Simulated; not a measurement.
We look at the energy of one form of GaN over another. The value is E(A) − E(B), in meV per atom.

A: GaN (NiAs type, P6₃/mmc), 4 atoms in the cell; this is a structure built by hand that this text hasn't matched to a measured one, k-point mesh 18×18×8 on the run's own vectors.
```yaml
crystal:
  lattice:
    - [3.00526, 0.00000, 0.00000]
    - [-1.50263, 2.60263, 0.00000]
    - [0.00000, 0.00000, 5.09541]
  atoms:
    - { symbol: Ga, position: [0.00000, 0.00000, 0.00000] }
    - { symbol: Ga, position: [0.00000, 0.00000, 0.50000] }
    - { symbol: N, position: [0.33333, 0.66667, 0.25000] }
    - { symbol: N, position: [0.66667, 0.33333, 0.75000] }
```

B: GaN (rock salt, Fm-3m), 2 atoms in the cell; this is a structure built by hand that this text hasn't matched to a measured one, k-point mesh 14×14×14 on the run's own vectors.
```
GaN
1.0
    0.00000     2.13406     2.13406
    2.13406     0.00000     2.13406
    2.13406     2.13406     0.00000
Ga N
1 1
Direct
  0.00000   0.00000   0.00000
  0.50000   0.50000   0.50000
```

Plane-wave PAW calculations with the program, its default PAW set, cutoff 420 eV. The structures are at rest with PBE; other levels are single points on them. HSE06 runs on coarser k-point meshes, mended by the PBE difference between the two meshes. Neutral cells; Fermi-Dirac smearing of at most 0.05 eV in the solids, energies taken to zero width. The lattices are those relaxed with PBE, so at other levels the solids can be strained, which adds to the spread. A dispersion term (D3(BJ), or D4 for r2SCAN) was computed beside these levels and is taken off wherever the name lacks it. Nuclei at rest; no vibrational terms. No phonons were computed, so the higher form may be unstable once its symmetry is let go.

**Question.** What value does PBE give?

**Answer.** 130 meV/atom for A less B, so GaN (rock salt, Fm-3m) (B) lies lower.

**Question.** What do the other levels give, and how wide is the spread?

**Answer.** 
```
Functional  value (meV/atom)  less PBE
----------  ----------------  --------
HSE06                    152        22
```

The levels span 22 meV/atom, from PBE (130) to HSE06 (152).
